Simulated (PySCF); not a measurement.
Gas-phase reaction: 2 TaOF3 + 5 Cl2 → 2 TaCl5 + 2 FO + 2 F2

Method: PySCF energies plus ideal-gas RRHO corrections (1 bar). † marks an energy on the PBE0/def2-TZVP geometry and frequencies; other levels use their own. CCSD(T) freezes the core. Open shells (unrestricted): FO (multiplicity 2, electronic degeneracy 4); the rest are closed-shell singlets. Spin-orbit splitting is ignored; it lowers the true energy and changes the entropy of FO. Ta: scalar-relativistic def2 core potential, no spin-orbit coupling. TaOF3: computed as isolated molecules; such fragments, hydroxides, amides, oligomers or adducts are transient or little studied in the gas. CCSD(T) isn't extrapolated to the basis-set limit. The harmonic model lacks anharmonicity and excited electronic states, which grow with temperature; levels with a mode under 35 cm⁻¹ are left out. Soft modes under 120 cm⁻¹ make the harmonic entropy rough for TaCl5. Warning, large T1 diagnostic: TaOF3 (CCSD(T)/def2-SVP†).

ΔH° and ΔS° at 298 K: CCSD(T)/def2-SVP† 1256 kJ, -117 J/K; PBE/def2-SVP 1225 kJ, -123 J/K; PBE0/def2-SVP† 1206 kJ, -117 J/K; PBE0/def2-TZVP 1317 kJ, -117 J/K; LDA/def2-TZVP† 1338 kJ, -117 J/K.

**Question.** With the heat capacities included, give log10 K (1 bar) at 500, 600, 800, 1000, 1600 K from CCSD(T)/def2-SVP†, PBE/def2-SVP, PBE0/def2-SVP†, PBE0/def2-TZVP, LDA/def2-TZVP†.

**Answer.** 
```json
[
 {"T (K)": "500", "CCSD(T)/def2-SVP†": "-137.2", "PBE/def2-SVP": "-134.3", "PBE0/def2-SVP†": "-131.9", "PBE0/def2-TZVP": "-143.6", "LDA/def2-TZVP†": "-145.8"},
 {"T (K)": "600", "CCSD(T)/def2-SVP†": "-115.3", "PBE/def2-SVP": "-112.9", "PBE0/def2-SVP†": "-110.9", "PBE0/def2-TZVP": "-120.6", "LDA/def2-TZVP†": "-122.4"},
 {"T (K)": "800", "CCSD(T)/def2-SVP†": "-87.8", "PBE/def2-SVP": "-86.1", "PBE0/def2-SVP†": "-84.5", "PBE0/def2-TZVP": "-91.7", "LDA/def2-TZVP†": "-93.1"},
 {"T (K)": "1000", "CCSD(T)/def2-SVP†": "-71.2", "PBE/def2-SVP": "-69.9", "PBE0/def2-SVP†": "-68.6", "PBE0/def2-TZVP": "-74.4", "LDA/def2-TZVP†": "-75.5"},
 {"T (K)": "1600", "CCSD(T)/def2-SVP†": "-46.3", "PBE/def2-SVP": "-45.6", "PBE0/def2-SVP†": "-44.7", "PBE0/def2-TZVP": "-48.3", "LDA/def2-TZVP†": "-49.0"}
]
```
